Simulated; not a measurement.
## ZrGe: a form to analyse

```
ZrGe
1.0
    3.37487     0.00000     0.00000
    0.00000     3.37487     0.00000
    0.00000     0.00000     3.37487
Zr Ge
1 1
Cartesian
  0.00000   0.00000   0.00000
  1.68743   1.68743   1.68743
```

Q: Compute the reciprocal basis b1, b2, b3 (a_i·b_j = 2π δ_ij).

A: rows in 1/Å:
```
1.8618  0.0000  0.0000
0.0000  1.8618  0.0000
0.0000  0.0000  1.8618
```

Zone volume 6.453 Å⁻³.

Q: Reduce the Γ-centred 7×7×7 Monkhorst–Pack mesh by symmetry and time reversal: how many points are left?

A: 20 of 343.

Cell and atoms are relaxed ones (PBE, not spin-polarised, no dispersion term). These elements were put into this structure type; it need not be a real phase. By spglib and pymatgen, symprec 0.01 Å.
